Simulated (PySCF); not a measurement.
Gas-phase reaction: 2 SnH2 + 3 F2 ⇌ 2 SnHF3 + H2

Computed with PySCF (xtb for GFN2) and rigid-rotor harmonic-oscillator thermochemistry at 1 bar. † marks an energy on the PBE0/def2-TZVP geometry and frequencies; other levels use their own. MP2 freezes the core. All species are closed-shell singlets. Sn: scalar-relativistic def2 core potential, no spin-orbit coupling. SnH2, SnHF3: computed as isolated molecules; such fragments, hydroxides, amides, oligomers or adducts are transient or little studied in the gas. MP2 isn't extrapolated to the basis-set limit; its ΔH°(298 K) is -2088.4 kJ in def2-SVP and -2136.4 kJ in def2-TZVPP. The harmonic model lacks anharmonicity and excited electronic states, which grow with temperature; levels with a mode under 35 cm⁻¹ are left out.

```tsv
level	ΔE electronic, kJ	ΔH°(298 K), kJ	ΔS°(298 K), J/K	ΔG°(1600 K), kJ
GFN2-xTB	-1320	-1306	-266	-921
HF/def2-TZVP†	-2161	-2142	-310	-1683
M06-2X/def2-TZVP†	-2180	-2162	-310	-1703
MP2/def2-TZVPP†	-2155	-2136	-310	-1677
PBE0/def2-QZVP†	-2056	-2037	-310	-1578
```
ΔH° is lowest at M06-2X/def2-TZVP† and highest at GFN2-xTB. No reference value is set beside these.
